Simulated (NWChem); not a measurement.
```csv
,SMILES,formula,geometry optimised at
A,[NH2][Ti](=[S])[OH],TiNH3SO,PBE0/def2-SVP
B,C[Si@@H](F)Cl,CH4ClFSi,PBE-D3(BJ)/def2-SVP
C,[SH][Mg][O]C,CH4MgOS,PBE0/def2-SVP
D,C1[O][Ge@H]([OH])[CH]=1,C2H4GeO2,PBE-D3(BJ)/def2-SVP
```

**Question.** Rank by dipole moment, lowest first, as NWChem gives it at PBE/STO-3G. Flexible species stand in one conformer each, which need not be the lowest.

**Answer.** C (0.82 D), D (1.12 D), B (2.74 D), A (3.16 D)
